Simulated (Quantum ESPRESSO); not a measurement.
# 2H-WSe2 on 2H-MoS2, AA' stacking, stepped through the field along the normal, part 3 of 4

Wanted: a table for 2H-WSe2 on 2H-MoS2, AA' stacking against the field along the normal, and what can be fitted to it.

Quantum ESPRESSO 7.5; plane-wave DFT, PBE, GBRV ultrasoft pseudopotentials.

So far. Step 2 (Relaxing cell and ions of the reference):  The last row is no step: it is a fresh SCF in the final cell with a new plane-wave basis, +1 meV from the row before.

### Step 5. Band structure, 0 V/Å

Bands along a path place the edges.

m0.bands.in reads:

```
&control
  prefix = 'm0.bands'
  outdir = './out'
  pseudo_dir = './pseudo'
  calculation = 'bands'
  tefield = .true.
  dipfield = .true.
/
&system
  ibrav = 0
  nat = 6
  ntyp = 4
  ecutwfc = 40
  ecutrho = 200
  occupations = 'smearing'
  smearing = 'fd'
  degauss = 0.002
  edir = 3
  emaxpos = 0.97
  eopreg = 0.04
  eamp = 0.0
  nbnd = 32
/
&electrons
  conv_thr = 1e-07
  mixing_beta = 0.4
  electron_maxstep = 120
  mixing_mode = 'local-TF'
/
ATOMIC_SPECIES
  S   32.0600  s_pbe_v1.4.uspp.F.UPF
  Mo  95.9500  mo_pbe_v1.uspp.F.UPF
  Se  78.9710  se_pbe_v1.uspp.F.UPF
  W   183.8400  w_pbe_v1.2.uspp.F.UPF
CELL_PARAMETERS angstrom
  3.21855127900000 0.00000000000000 0.00000000000000
  -1.60927563900000 2.78734717100000 0.00000000000000
  0.00000000000000 0.00000000000000 27.20294567200000
ATOMIC_POSITIONS crystal
  S   0.333333333300 0.666666666700 0.323514933100
  Mo  0.000000000000 0.000000000000 0.380304162700
  S   0.333333333300 0.666666666700 0.437078209400
  Se  0.000000000000 0.000000000000 0.548018100900
  W   0.333333333300 0.666666666700 0.610915664800
  Se  0.000000000000 0.000000000000 0.673825264000
K_POINTS crystal_b
4
  0.0000000000 0.0000000000 0.0000000000 10
  0.5000000000 0.0000000000 0.0000000000 10
  0.3333333333 0.3333333333 0.0000000000 10
  0.0000000000 0.0000000000 0.0000000000 1
```

Launch:

```bash
> cp -r out/m0.scf.save out/m0.bands.save
> cp out/m0.scf.xml out/m0.bands.xml
> OMP_NUM_THREADS=1 mpirun -n 4 pw.x -nk 4 -in m0.bands.in > m0.bands.out
```

The log of the run:

```text
[banner, memory and clock lines left out]
Program PWSCF v.7.5 starts

          URL

     Presently no symmetry can be used with electric field

     Atomic positions and unit cell read from directory:
     ./out/m0.bands.save/

     G-vector sticks info

     bravais-lattice index     =            0
     lattice parameter (alat)  =       6.0822  a.u.
     unit-cell volume          =    1646.8879 (a.u.)^3
     number of atoms/cell      =            6
     number of atomic types    =            4
     number of electrons       =        52.00
     number of Kohn-Sham states=           32
     kinetic-energy cutoff     =      40.0000  Ry
     charge density cutoff     =     200.0000  Ry
     Exchange-correlation= SLA  PW   PBE  PBE
                           (   1   4   3   4   0   0   0)

     celldm(1)=   6.082180  celldm(2)=   0.000000  celldm(3)=   0.000000
     celldm(4)=   0.000000  celldm(5)=   0.000000  celldm(6)=   0.000000

     crystal axes: (cart. coord. in units of alat)
               a(1) = (   1.000000   0.000000   0.000000 )
               a(2) = (  -0.500000   0.866025   0.000000 )
               a(3) = (   0.000000   0.000000   8.451922 )

     reciprocal axes: (cart. coord. in units 2 pi/alat)
               b(1) = (  1.000000  0.577350 -0.000000 )
               b(2) = (  0.000000  1.154701  0.000000 )
               b(3) = (  0.000000 -0.000000  0.118316 )

     PseudoPot. # 1 for S  read from file:
     ./pseudo/s_pbe_v1.4.uspp.F.UPF
     Pseudo is Ultrasoft + core correction, Zval =  6.0
     Generated by new atomic code, or converted to UPF format
     Using radial grid of  907 points,  6 beta functions with:
                l(1) =   0
                l(2) =   0
                l(3) =   1
                l(4) =   1
                l(5) =   2
                l(6) =   2
     Q(r) pseudized with  8 coefficients,  rinner =    1.300   1.300   1.300
                                                       1.300   1.300

     PseudoPot. # 2 for Mo read from file:
     ./pseudo/mo_pbe_v1.uspp.F.UPF
     Pseudo is Ultrasoft + core correction, Zval = 14.0
     Generated by new atomic code, or converted to UPF format
     Using radial grid of  889 points,  6 beta functions with:
                l(1) =   0
                l(2) =   0
                l(3) =   1
                l(4) =   1
                l(5) =   2
                l(6) =   2
     Q(r) pseudized with  6 coefficients,  rinner =    1.000   1.000   1.000
                                                       1.000   1.000

     PseudoPot. # 3 for Se read from file:
     ./pseudo/se_pbe_v1.uspp.F.UPF
     Pseudo is Ultrasoft + core correction, Zval =  6.0
     Generated by new atomic code, or converted to UPF format
     Using radial grid of  877 points,  6 beta functions with:
                l(1) =   0
                l(2) =   0
                l(3) =   1
                l(4) =   1
                l(5) =   2
                l(6) =   2
     Q(r) pseudized with  8 coefficients,  rinner =    1.300   1.300   1.300
                                                       1.300   1.300

     PseudoPot. # 4 for W  read from file:
     ./pseudo/w_pbe_v1.2.uspp.F.UPF
     Pseudo is Ultrasoft + core correction, Zval = 14.0
     Generated by new atomic code, or converted to UPF format
     Using radial grid of  923 points,  8 beta functions with:
                l(1) =   0
                l(2) =   0
                l(3) =   0
                l(4) =   1
                l(5) =   1
                l(6) =   2
                l(7) =   2
                l(8) =   3
     Q(r) pseudized with  6 coefficients,  rinner =    1.350   1.350   1.350
                                                       1.350   1.350   1.350
                                                       1.350

     atomic species   valence    mass     pseudopotential
     S                 6.00    32.06000     S ( 1.00)
     Mo               14.00    95.95000     Mo( 1.00)
     Se                6.00    78.97100     Se( 1.00)
     W                14.00   183.84000     W ( 1.00)

     No symmetry found

   Cartesian axes

     site n.     atom                  positions (alat units)
         1        S      tau(   1) = (   0.0000000   0.5773503   2.7343231  )
         2        Mo     tau(   2) = (   0.0000000   0.0000000   3.2143013  )
         3        S      tau(   3) = (   0.0000000   0.5773503   3.6941511  )
         4        Se     tau(   4) = (   0.0000000   0.0000000   4.6318065  )
         5        W      tau(   5) = (   0.0000000   0.5773503   5.1634118  )
         6        Se     tau(   6) = (   0.0000000   0.0000000   5.6951188  )

     number of k points=    31  Fermi-Dirac smearing, width (Ry)=  0.0020
                       cart. coord. in units 2pi/alat
        k(    1) = (   0.0000000   0.0000000   0.0000000), wk =   0.0645161
        k(    2) = (   0.0500000   0.0288675   0.0000000), wk =   0.0645161
        k(    3) = (   0.1000000   0.0577350   0.0000000), wk =   0.0645161
        k(    4) = (   0.1500000   0.0866025   0.0000000), wk =   0.0645161
        k(    5) = (   0.2000000   0.1154701   0.0000000), wk =   0.0645161
        k(    6) = (   0.2500000   0.1443376   0.0000000), wk =   0.0645161
        k(    7) = (   0.3000000   0.1732051   0.0000000), wk =   0.0645161
        k(    8) = (   0.3500000   0.2020726   0.0000000), wk =   0.0645161
        k(    9) = (   0.4000000   0.2309401   0.0000000), wk =   0.0645161
        k(   10) = (   0.4500000   0.2598076   0.0000000), wk =   0.0645161
        k(   11) = (   0.5000000   0.2886751   0.0000000), wk =   0.0645161
        k(   12) = (   0.4833333   0.3175426   0.0000000), wk =   0.0645161
        k(   13) = (   0.4666667   0.3464102   0.0000000), wk =   0.0645161
        k(   14) = (   0.4500000   0.3752777   0.0000000), wk =   0.0645161
        k(   15) = (   0.4333333   0.4041452   0.0000000), wk =   0.0645161
        k(   16) = (   0.4166667   0.4330127   0.0000000), wk =   0.0645161
        k(   17) = (   0.4000000   0.4618802   0.0000000), wk =   0.0645161
        k(   18) = (   0.3833333   0.4907477   0.0000000), wk =   0.0645161
        k(   19) = (   0.3666667   0.5196152   0.0000000), wk =   0.0645161
        k(   20) = (   0.3500000   0.5484828   0.0000000), wk =   0.0645161
        k(   21) = (   0.3333333   0.5773503   0.0000000), wk =   0.0645161
        k(   22) = (   0.3000000   0.5196152   0.0000000), wk =   0.0645161
        k(   23) = (   0.2666667   0.4618802   0.0000000), wk =   0.0645161
        k(   24) = (   0.2333333   0.4041452   0.0000000), wk =   0.0645161
        k(   25) = (   0.2000000   0.3464102   0.0000000), wk =   0.0645161
[...]
k = 0.4500 0.2598 0.0000 (  7066 PWs)   bands (ev):

   -71.5131 -59.2858 -35.8925 -35.7608 -35.6767 -33.5896 -33.3620 -33.3403
   -10.7368 -10.4628 -10.3851 -10.2309  -4.1194  -3.9456  -3.0935  -2.9061
    -2.4226  -1.7902  -1.5775  -0.3990  -0.1941   0.0789   0.4570   0.9134
     1.2932   1.7512   3.7049   4.1919   5.1708   5.1852   5.3805   5.8253

          k = 0.5000 0.2887 0.0000 (  7060 PWs)   bands (ev):

   -71.5127 -59.2851 -35.8993 -35.7594 -35.6784 -33.5975 -33.3603 -33.3422
   -10.6797 -10.4277 -10.3193 -10.1958  -4.2055  -4.0250  -3.1494  -2.9846
    -2.4516  -1.7865  -1.6059  -0.4323  -0.2054   0.0535   0.4941   0.9789
     1.3526   1.7711   3.7108   4.2301   5.2179   5.3341   5.4000   5.8439

          k = 0.4833 0.3175 0.0000 (  7060 PWs)   bands (ev):

   -71.5127 -59.2850 -35.8984 -35.7593 -35.6804 -33.5964 -33.3602 -33.3445
   -10.6745 -10.4241 -10.3129 -10.1915  -4.1887  -4.0090  -3.1559  -2.9902
    -2.4478  -1.7891  -1.5955  -0.4687  -0.2033   0.0661   0.4073   1.0127
     1.2302   1.8203   3.7177   4.2335   5.1801   5.3829   5.4180   5.8000

          k = 0.4667 0.3464 0.0000 (  7052 PWs)   bands (ev):

   -71.5126 -59.2847 -35.8954 -35.7588 -35.6861 -33.5931 -33.3596 -33.3513
   -10.6593 -10.4138 -10.2942 -10.1786  -4.1387  -3.9613  -3.1803  -3.0020
    -2.4366  -1.7928  -1.5674  -0.5607  -0.2014   0.0871   0.2008   0.9454
     1.0770   1.8974   3.7291   4.2500   5.1219   5.4493   5.4661   5.7030

          k = 0.4500 0.3753 0.0000 (  7030 PWs)   bands (ev):

   -71.5124 -59.2843 -35.8906 -35.7581 -35.6954 -33.5875 -33.3622 -33.3588
   -10.6350 -10.3976 -10.2639 -10.1581  -4.0565  -3.8833  -3.2315  -3.0102
    -2.4193  -1.7907  -1.5276  -0.6801  -0.2089  -0.0953   0.1265   0.5807
     1.1325   1.9632   3.7219   4.2954   5.0629   5.3884   5.5310   5.6974

          k = 0.4333 0.4041 0.0000 (  7052 PWs)   bands (ev):

   -71.5122 -59.2838 -35.8841 -35.7572 -35.7083 -33.5800 -33.3767 -33.3577
   -10.6033 -10.3771 -10.2239 -10.1314  -3.9441  -3.7771  -3.3087  -3.0134
    -2.3972  -1.7792  -1.4820  -0.8077  -0.4256  -0.2135   0.1258   0.1790
     1.1831   2.0229   3.6771   4.3792   4.9962   5.2117   5.5994   5.7912

          k = 0.4167 0.4330 0.0000 (  7070 PWs)   bands (ev):

   -71.5119 -59.2832 -35.8758 -35.7562 -35.7238 -33.5706 -33.3941 -33.3565
   -10.5667 -10.3540 -10.1768 -10.1004  -3.8043  -3.6462  -3.4009  -3.0182
    -2.3718  -1.7590  -1.4372  -0.9507  -0.7397  -0.2886  -0.2056   0.1257
     1.2362   2.0867   3.5938   4.4927   4.9130   5.0257   5.6680   5.7472

          k = 0.4000 0.4619 0.0000 (  7078 PWs)   bands (ev):

   -71.5116 -59.2826 -35.8660 -35.7552 -35.7409 -33.5595 -33.4133 -33.3552
   -10.5280 -10.3302 -10.1265 -10.0674  -3.6454  -3.4958  -3.4913  -3.0311
    -2.3442  -1.7378  -1.4045  -1.2059  -0.9216  -0.6626  -0.2668   0.0959
     1.2987   2.1616   3.4822   4.6077   4.8206   4.8632   5.5498   5.7492

          k = 0.3833 0.4907 0.0000 (  7078 PWs)   bands (ev):

   -71.5114 -59.2820 -35.8549 -35.7587 -35.7540 -33.5472 -33.4333 -33.3540
   -10.4908 -10.3079 -10.0777 -10.0353  -3.6018  -3.4409  -3.3325  -3.0540
    -2.3170  -1.7455  -1.5248  -1.4016  -1.0250  -0.9446  -0.3116   0.0505
     1.3722   2.2486   3.3568   4.6214   4.7268   4.8219   5.3975   5.8347

          k = 0.3667 0.5196 0.0000 (  7082 PWs)   bands (ev):

   -71.5112 -59.2815 -35.8432 -35.7761 -35.7532 -33.5343 -33.4527 -33.3530
   -10.4589 -10.2893 -10.0364 -10.0068  -3.6684  -3.2556  -3.1710  -3.0812
    -2.3037  -1.8932  -1.7412  -1.4652  -1.1310  -1.0071  -0.3536  -0.0026
     1.4502   2.3393   3.2355   4.5338   4.6207   4.9203   5.2939   5.9230

          k = 0.3500 0.5485 0.0000 (  7098 PWs)   bands (ev):

   -71.5110 -59.2811 -35.8318 -35.7916 -35.7527 -33.5225 -33.4689 -33.3523
   -10.4366 -10.2766 -10.0092  -9.9852  -3.7152  -3.1228  -3.0783  -3.0226
    -2.3566  -2.0472  -1.9201  -1.4899  -1.1260  -1.0409  -0.3829  -0.0494
     1.5153   2.4139   3.1426   4.4522   4.5604   5.0039   5.2349   5.9962

          k = 0.3333 0.5774 0.0000 (  7110 PWs)   bands (ev):

   -71.5110 -59.2810 -35.8255 -35.7994 -35.7525 -33.5168 -33.4761 -33.3520
   -10.4283 -10.2720  -9.9997  -9.9763  -3.7319  -3.1272  -3.0185  -2.9462
    -2.4306  -2.0604  -2.0170  -1.4890  -1.0924  -1.0750  -0.3931  -0.0695
     1.5425   2.4443   3.1062   4.4192   4.5426   5.0379   5.2155   6.0267

          k = 0.3000 0.5196 0.0000 (  7086 PWs)   bands (ev):

   -71.5112 -59.2816 -35.8392 -35.7788 -35.7534 -33.5300 -33.4554 -33.3532
   -10.4690 -10.2932 -10.0497 -10.0144  -3.6589  -3.2044  -3.1384  -3.0532
    -2.1911  -1.9655  -1.8081  -1.5026  -1.1714  -1.0105  -0.3366   0.0242
     1.4255   2.3185   3.2538   4.5010   4.6089   4.8968   5.2705   5.9165

          k = 0.2667 0.4619 0.0000 (  7072 PWs)   bands (ev):

   -71.5121 -59.2835 -35.8475 -35.7568 -35.7488 -33.5387 -33.4221 -33.3573
   -10.6035 -10.3630 -10.2282 -10.1147  -3.4599  -3.4013  -3.2374  -2.8328
    -2.0683  -1.7846  -1.5313  -1.4371  -1.0962  -0.9681  -0.1317   0.2525
     1.1730   2.0642   3.5565   4.3801   4.6332   4.7513   5.3720   5.7391

          k = 0.2333 0.4041 0.0000 (  7064 PWs)   bands (ev):

   -71.5135 -59.2869 -35.8398 -35.7628 -35.7189 -33.5297 -33.3885 -33.3643
   -10.8328 -10.5631 -10.4404 -10.2684  -3.5081  -3.1211  -3.0530  -2.4499
    -2.0944  -1.8813  -1.5246  -1.1326  -1.0036  -0.5364   0.1534   0.5282
     0.9462   1.8708   3.7157   4.0803   4.3769   4.7070   5.4430   5.5609

          k = 0.2000 0.3464 0.0000 (  7006 PWs)   bands (ev):

   -71.5156 -59.2916 -35.8155 -35.7707 -35.6910 -33.5022 -33.3739 -33.3571
   -11.1358 -10.9340 -10.5949 -10.4482  -3.4587  -2.8163  -2.5867  -2.2571
    -2.0279  -1.8726  -1.6058  -1.0122  -0.6585  -0.0002   0.4220   0.7601
     0.8678   1.7753   3.5508   3.9954   4.1552   4.5429   5.2941   5.4183

          k = 0.1667 0.2887 0.0000 (  6992 PWs)   bands (ev):

   -71.5180 -59.2972 -35.7804 -35.7783 -35.6665 -33.4593 -33.3855 -33.3294
   -11.4814 -11.3272 -10.7784 -10.6169  -3.4076  -2.6909  -2.2268  -2.1128
    -2.0057  -1.6076  -1.2571  -0.7686  -0.4418   0.4766   0.6183   0.8363
     1.0807   1.6799   3.4974   3.9346   4.0878   4.3935   5.0521   5.2922

          k = 0.1333 0.2309 0.0000 (  7012 PWs)   bands (ev):

   -71.5206 -59.3031 -35.7908 -35.7331 -35.6462 -33.4071 -33.3977 -33.3063
   -11.8347 -11.6867 -10.9739 -10.7603  -3.5377  -2.9143  -2.1586  -1.6591
    -1.5300  -1.2515  -0.8704  -0.5090  -0.1945   0.6926   0.7830   1.0735
     1.2818   1.6167   3.6499   3.9937   4.0357   4.4202   4.9717   5.1640

          k = 0.1000 0.1732 0.0000 (  7012 PWs)   bands (ev):

   -71.5230 -59.3087 -35.8004 -35.6867 -35.6303 -33.4093 -33.3537 -33.2882
   -12.1539 -11.9868 -11.1504 -10.8787  -3.8068  -3.2146  -1.8592  -1.3588
    -0.8974  -0.7623  -0.7076  -0.5590   0.4779   0.7010   0.7239   1.3115
     1.4571   1.7817   3.9146   4.0048   4.1633   4.6238   4.9658   5.1095

          k = 0.0667 0.1155 0.0000 (  6998 PWs)   bands (ev):

   -71.5250 -59.3133 -35.8084 -35.6464 -35.6187 -33.4187 -33.3074 -33.2753
   -12.4030 -12.2140 -11.2877 -10.9684  -4.0683  -3.4786  -1.5001  -1.0417
    -0.9179  -0.3490  -0.3038  -0.2723   0.5134   0.6612   1.0474   1.4093
     1.5688   2.0563   4.0788   4.2080   4.3456   4.6133   4.9998   5.2488

          k = 0.0333 0.0577 0.0000 (  6973 PWs)   bands (ev):

   -71.5263 -59.3163 -35.8134 -35.6192 -35.6117 -33.4249 -33.2761 -33.2676
   -12.5601 -12.3561 -11.3742 -11.0246  -4.2467  -3.6538  -1.2168  -1.0594
    -0.7527  -0.0926  -0.0787   0.1430   0.3631   0.5813   1.3834   1.4606
     1.5899   2.2457   4.2044   4.3567   4.4489   4.4991   5.4700   5.4987

          k = 0.0000 0.0000 0.0000 (  6979 PWs)   bands (ev):

   -71.5268 -59.3173 -35.8150 -35.6096 -35.6096 -33.4271 -33.2650 -33.2650
   -12.6137 -12.4045 -11.4037 -11.0437  -4.3094  -3.7149  -1.1087  -1.1087
    -0.6226  -0.0094  -0.0094   0.3090   0.3090   0.5353   1.4876   1.4876
     1.5825   2.3035   4.2680   4.2680   4.5551   4.5551   5.6330   5.6330

     XML data file, pseudopotentials, collected wavefunctions

                                        0.00s GPU  (     642 calls)
[key lines of the parts left out:]
Dipole field          0.0001 Ry au,
```

It took 43 s on 4 MPI ranks of Arm Neoverse V2, shared host; peak memory 0.45 GiB.

This step gave:

- gap by band count: 0.6619 eV

Band numbers count within the set of bands kept for display. The electronic bands at the labelled points (eV, zero at the highest filled level of the SCF mesh; v1 is the highest filled band, c1 the lowest empty one):

| point | v4 | v3 | v2 | v1 | c1 | c2 | c3 | c4 |
| --- | --- | --- | --- | --- | --- | --- | --- | --- |
| Γ | -0.96 | -0.96 | -0.86 | -0.14 | 1.82 | 1.82 | 2.11 | 2.11 |
| halfway | -1.73 | -1.49 | -1.30 | -1.08 | 1.36 | 1.45 | 1.84 | 2.17 |
| M | -1.95 | -1.46 | -1.09 | -0.67 | 1.27 | 1.79 | 2.77 | 2.89 |
| halfway | -2.65 | -2.32 | -1.21 | -0.36 | 1.15 | 2.05 | 2.47 | 2.58 |
| K | -2.84 | -2.51 | -0.90 | 0.00 | 0.66 | 1.98 | 2.10 | 2.59 |
| halfway | -1.83 | -1.61 | -1.36 | -0.76 | 1.05 | 1.49 | 1.64 | 1.95 |
| Γ | -0.96 | -0.96 | -0.86 | -0.14 | 1.82 | 1.82 | 2.11 | 2.11 |

Along this path the valence top lies at K and the conduction bottom at K.

### Step 6. SCF with pw.x, 0.05 V/Å

m1.scf.in reads:

```
&control
  prefix = 'm1.scf'
  outdir = './out'
  pseudo_dir = './pseudo'
  calculation = 'scf'
  tprnfor = .true.
  tefield = .true.
  dipfield = .true.
/
&system
  ibrav = 0
  nat = 6
  ntyp = 4
  ecutwfc = 40
  ecutrho = 200
  occupations = 'smearing'
  smearing = 'fd'
  degauss = 0.002
  edir = 3
  emaxpos = 0.97
  eopreg = 0.04
  eamp = 0.00097235
  nbnd = 32
/
&electrons
  conv_thr = 1e-09
  mixing_beta = 0.4
  electron_maxstep = 120
  mixing_mode = 'plain'
  startingpot = 'file'
/
ATOMIC_SPECIES
  S   32.0600  s_pbe_v1.4.uspp.F.UPF
  Mo  95.9500  mo_pbe_v1.uspp.F.UPF
  Se  78.9710  se_pbe_v1.uspp.F.UPF
  W   183.8400  w_pbe_v1.2.uspp.F.UPF
CELL_PARAMETERS angstrom
  3.21855127900000 0.00000000000000 0.00000000000000
  -1.60927563900000 2.78734717100000 0.00000000000000
  0.00000000000000 0.00000000000000 27.20294567200000
ATOMIC_POSITIONS crystal
  S   0.333333333300 0.666666666700 0.323514933100
  Mo  0.000000000000 0.000000000000 0.380304162700
  S   0.333333333300 0.666666666700 0.437078209400
  Se  0.000000000000 0.000000000000 0.548018100900
  W   0.333333333300 0.666666666700 0.610915664800
  Se  0.000000000000 0.000000000000 0.673825264000
K_POINTS automatic
  12 12 1 0 0 0
```

Launch:

```bash
> cp -r out/m0.scf.save out/m1.scf.save
> OMP_NUM_THREADS=1 mpirun -n 4 pw.x -nk 4 -in m1.scf.in > m1.scf.out
```

The log of the run:

```text
[banner, memory and clock lines left out]
Program PWSCF v.7.5 starts
[...]
number of electrons       =        52.00
     number of Kohn-Sham states=           32
     kinetic-energy cutoff     =      40.0000  Ry
     charge density cutoff     =     200.0000  Ry
[...]
number of k points=    74  Fermi-Dirac smearing, width (Ry)=  0.0020
[...]
Dense  grid:    78801 G-vectors     FFT dimensions: (  27,  27, 240)
[...]
The initial density is read from file :
[...]
negative rho (up, down):  6.672E-02 0.000E+00
[...]
Starting wfcs are   42 randomized atomic wfcs
[...]
negative rho (up, down):  6.677E-02 0.000E+00
[...]
estimated scf accuracy    <       0.00564993 Ry
[...]
negative rho (up, down):  6.678E-02 0.000E+00
[...]
estimated scf accuracy    <       0.08169779 Ry
[...]
negative rho (up, down):  6.678E-02 0.000E+00
[...]
estimated scf accuracy    <       0.00019562 Ry
[...]
negative rho (up, down):  6.677E-02 0.000E+00
[...]
estimated scf accuracy    <       0.00001455 Ry
[...]
negative rho (up, down):  6.675E-02 0.000E+00
[...]
estimated scf accuracy    <       0.00000139 Ry
[...]
negative rho (up, down):  6.674E-02 0.000E+00
[...]
estimated scf accuracy    <       0.00000041 Ry
[...]
negative rho (up, down):  6.673E-02 0.000E+00
[...]
estimated scf accuracy    <       0.00000009 Ry
[...]
negative rho (up, down):  6.673E-02 0.000E+00
[...]
estimated scf accuracy    <       0.00000002 Ry
[...]
negative rho (up, down):  6.672E-02 0.000E+00
[...]
estimated scf accuracy    <          7.0E-09 Ry
[...]
negative rho (up, down):  6.672E-02 0.000E+00
[...]
estimated scf accuracy    <          1.5E-09 Ry
[...]
negative rho (up, down):  6.672E-02 0.000E+00
[...]
Computed dipole along edir(3) :
        Dipole                0.0655 Ry au,          0.1665 Debye
        Dipole field          0.0005 Ry au,
        E field amplitude [Ha a.u.]:  9.7235E-04
        Potential amp.        0.0466 Ry
        Total length         49.3499 bohr
[...]
the Fermi energy is     2.7839 ev
!    total energy              =    -434.18541951 Ry
     estimated scf accuracy    <          1.3E-10 Ry
     smearing contrib. (-TS)   =      -0.00000002 Ry
     internal energy E=F+TS    =    -434.18541950 Ry
[...]
one-electron contribution =   -3119.35771436 Ry
     hartree contribution      =    1565.30820408 Ry
     xc contribution           =    -137.06927038 Ry
     ewald contribution        =    1256.93345580 Ry
     electric field correction =      -0.00009463 Ry
     convergence has been achieved in  11 iterations
     negative rho (up, down):  6.672E-02 0.000E+00
[...]
Total force =     0.007672     Total SCF correction =     0.000078
[...]
```

It took 1.7 min on 4 MPI ranks; peak memory 1.1 GiB; 6.9 min of CPU time.

Numbers from this step:

* free energy: -5907.3936 eV
* Fermi energy: 2.784 eV
* dipole along the normal: 0.03466 e·Å
* valence top, on the run's zero: 2.473 eV
* conduction bottom, on the run's zero: 3.095 eV
* gap by band count: 0.6216 eV

[end of part 3 of 4]

[Logs are printed without paths, hosts, clocks, repeated set-up lines and the standing remarks that a program may print on its own settings, such as how far it seeks lower states.]

[Hosts, paths, dates, database ids (printed as entryN), source tags and the programs' standing remarks are cut or masked in the printed files.]

[Maps of the electrostatic potential energy from the unnamed code leave out the sawtooth potential of an applied field or a dipole correction, so their vacuum need not be flat; planar profiles and work functions include it.]
